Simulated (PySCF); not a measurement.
W(O)(S)(Cl)(SH) (ClHOS2W), SMILES [O]=[W](=[S])([SH])[Cl], multiplicity 1. Coordinates come from a PBE-D3(BJ)/def2-SVP optimisation. The spin state was assumed, not searched. The structure was generated by enumeration; whether it is a known compound was not checked. The def2 effective core potentials stand for the cores of W; spin–orbit coupling is left out. Other conformers were not sampled.

These are PBE-D3(BJ)/def2-SVP run with PySCF values and carry that method's errors.

Harmonic wavenumbers (cm⁻¹): 110, 131, 140, 188, 249, 303, 385, 400, 530, 591, 982, 2595. Rotational constants (GHz): 1.691, 1.441, 1.087; symmetry number 1.

**Question.** Work out the zero-point energy and the ideal-gas rigid-rotor harmonic-oscillator thermochemistry at 298.15 K and 1 atm.

**Answer.** ZPE = ½ Σ hcν = ½ × 6602 cm⁻¹ = 9.44 kcal/mol. H − E(el) = 14.68 kcal/mol. Entropy in cal/(mol K): translation 43.00, rotation 29.19, vibration 17.54, total 89.72. G − E(el) = -12.07 kcal/mol. Cp = 24.62 cal/(mol K). Modes under 150 cm⁻¹ make the vibrational entropy uncertain.
